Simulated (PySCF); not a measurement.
Gas-phase reaction: O3 + 4 SiH2F2 + SiHF ⇌ 3 SiF3OH + 2 SiH3

Energies from PySCF, thermal terms from the rigid-rotor harmonic-oscillator model, ideal gas at 1 bar. † marks an energy on the PBE0/def2-TZVP geometry and frequencies; other levels use their own. CCSD(T) freezes the core. 6-31G* has spherical d functions here. Open shells (unrestricted): SiH3 (multiplicity 2); the rest are closed-shell singlets. SiHF, SiF3OH: computed as isolated molecules; such fragments, hydroxides, amides, oligomers or adducts are transient or little studied in the gas. CCSD(T) isn't extrapolated to the basis-set limit. Strong static correlation: O3. Warning, large T1 diagnostic: O3 (CCSD(T)/def2-TZVPP†).

CCSD(T)/def2-TZVPP† gives ΔH°(298 K) = -1143 kJ.

Task: What do HF/def2-TZVP†, PBE0/def2-SVP†, HF/6-31G* give?

Result: HF/def2-TZVP†: -1379 kJ; PBE0/def2-SVP†: -1095 kJ; HF/6-31G*: -1302 kJ. For scale, ΔH°(298 K) is -1143 kJ at this level, -1135 kJ at ωB97M-V/def2-TZVP†, and runs from -1379 to -746 kJ over the 20 levels computed.
